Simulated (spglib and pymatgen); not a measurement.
An unreduced description of a crystal follows.

```
Rb3TlF6
1.0
    4.75026     9.50052     4.75026
    4.75026     4.75026     0.00000
   -4.75026     4.75026     0.00000
F Rb Tl
6 3 1
Direct
  0.79845   0.06399   0.95411
  0.34365   0.51879   0.95411
  0.79845   0.60919   0.95411
  0.79845   0.60919   0.49931
  0.79845   0.06399   0.49931
  0.25325   0.15439   0.49931
  0.79845   0.33659   0.22671
  0.29845   0.58659   0.47671
  0.29845   0.08659   0.97671
  0.79845   0.83659   0.72671
```

**Question.** Reduce this cell to its standard setting and name the space group.

**Answer.** Cubic, point group m-3m, Pearson symbol cF40; the primitive cell holds 10 atoms. Sites, in one of the equivalent choices of origin:

Space group Fm-3m (No. 225); a = 9.501 Å, b = 9.501 Å, c = 9.501 Å, α = 90.00°, β = 90.00°, γ = 90.00°

```
atom  site  symmetry       x       y       z
----  ----  --------  ------  ------  ------
Rb      8c      -43m  0.2500  0.2500  0.2500
Rb      4b      m-3m  0.5000  0.5000  0.5000
Tl      4a      m-3m  0.0000  0.0000  0.0000
F      24e      4m.m  0.0000  0.0000  0.2274
```

The structure is the DFT-relaxed one (GGA, GGA+U or r2SCAN) of Materials Project entry mp-1113916. Worked out with spglib and pymatgen to 0.01 Å.
